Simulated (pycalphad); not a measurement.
CALPHAD calculation (pycalphad, COST 507 light-alloy database (1999)), 1 atm. The database dates from 1999; later assessments differ in places, in temperatures and in the compounds included. Phase fractions are per mole of atoms.

### Question
Give the equilibrium state of Al-19.1Li (at.%) at 650 K.

### Answer
fcc, fraction 0.694, with 7.0 Li at.%; ALLI, fraction 0.306, with 46.6 Li at.%.

### Question
Give the equilibrium state of Al-19.1Li (at.%) at 900 K.

### Answer
liquid, fraction 0.980, with 19.3 Li at.%; fcc, fraction 0.020, with 11.7 Li at.%.

Database names, with the compositions (at.%) that they take in these runs: ALLI: Al 52-54 Li 46-48.
